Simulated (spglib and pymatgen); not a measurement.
# LiScI₃: one structure

This cell was written in a non-standard basis with a shifted origin.

```cif
data_I6Li2Sc2
_chemical_formula_sum 'I6 Li2 Sc2'
_space_group_name_H-M_alt 'P 1'
_space_group_IT_number 1
_cell_length_a 10.04915
_cell_length_b 10.04915
_cell_length_c 12.96556
_cell_angle_alpha 49.826
_cell_angle_beta 90.000
_cell_angle_gamma 136.266
loop_
_space_group_symop_operation_xyz
  'x, y, z'
loop_
_atom_site_label
_atom_site_type_symbol
_atom_site_fract_x
_atom_site_fract_y
_atom_site_fract_z
_atom_site_occupancy
I1 I 0.21111 0.17414 0.32881 1
I2 I 0.22117 0.18420 0.99464 1
I3 I 0.38700 0.85003 0.82881 1
I4 I 0.20356 0.16659 0.67053 1
I5 I 0.37945 0.84248 0.49464 1
I6 I 0.36939 0.83242 0.17053 1
Li1 Li 0.79528 0.00831 0.41466 1
Li2 Li 0.29528 0.00831 0.91466 1
Sc1 Sc 0.29528 0.00831 0.24800 1
Sc2 Sc 0.79528 0.00831 0.74800 1
```

### Question
What is the symmetry of this crystal? Give space group, standard cell and sites.

### Answer
Hexagonal, point group -6m2, Pearson symbol hP10; the primitive cell holds 10 atoms. Sites, in one of the equivalent choices of origin:

Space group P-6c2 (No. 188); a = b = 7.486 Å, c = 6.704 Å, α = β = 90.00°, γ = 120.00°

| atom | site | symmetry | x | y | z |
|---|---|---|---|---|---|
| Li | 2a | 3.2 | 0.0000 | 0.0000 | 0.0000 |
| Sc | 2e | 3.2 | 0.6667 | 0.3333 | 0.0000 |
| I | 6k | m.. | 0.3358 | 0.3300 | 0.2500 |

Coordinates from mp-28835 of the Materials Project (computed, not measured). (spglib and pymatgen; tolerance 0.01 Å.)
